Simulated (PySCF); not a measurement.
Gas-phase reaction: GeO2 + Br2 = GeBr2 + O2

Computed with PySCF and rigid-rotor harmonic-oscillator thermochemistry at 1 bar. † marks an energy on the PBE0/def2-TZVP geometry and frequencies; other levels use their own. MP2 and CCSD(T) freeze the core. 6-31G* has spherical d functions here. Open shells (unrestricted): O2 (multiplicity 3); the rest are closed-shell singlets. B3LYP is the form with VWN-RPA correlation. Br, Ge: all electrons, no relativistic terms. GeO2: computed as isolated molecules; such fragments, hydroxides, amides, oligomers or adducts are transient or little studied in the gas. MP2 isn't extrapolated to the basis-set limit; its ΔH°(298 K) is -33.4 kJ in def2-SVP and 25.0 kJ in def2-TZVPP. CCSD(T) isn't extrapolated to the basis-set limit; its ΔH°(298 K) is -70.1 kJ in def2-SVP and -20.5 kJ in def2-TZVPP. The harmonic model lacks anharmonicity and excited electronic states, which grow with temperature; levels with a mode under 35 cm⁻¹ are left out. Soft modes under 120 cm⁻¹ make the harmonic entropy rough for GeBr2. Warning, large T1 diagnostic: GeO2 (CCSD(T)/def2-TZVPP†).

| level | ΔE electronic, kJ | ΔH°(298 K), kJ | ΔS°(298 K), J/K | ΔG°(800 K), kJ |
|---|---|---|---|---|
| B3LYP/6-31G* | -113 | -113 | 33 | -139 |
| B3LYP/def2-TZVP† | -60 | -61 | 34 | -88 |
| CCSD(T)/def2-TZVPP† | -20 | -20 | 34 | -47 |
| HF/def2-TZVP† | -191 | -192 | 34 | -219 |
| MP2/def2-TZVPP† | 26 | 25 | 34 | -2 |
| PBE/def2-SVP | -84 | -85 | 33 | -110 |
| PBE/def2-TZVP† | -42 | -43 | 34 | -70 |
| PBE0/def2-SVP† | -123 | -124 | 34 | -150 |
| PBE0/def2-TZVP | -78 | -79 | 34 | -106 |
| LDA/def2-TZVP† | -23 | -24 | 34 | -50 |
ΔH° is lowest at HF/def2-TZVP† and highest at MP2/def2-TZVPP†. No reference value is set beside these.
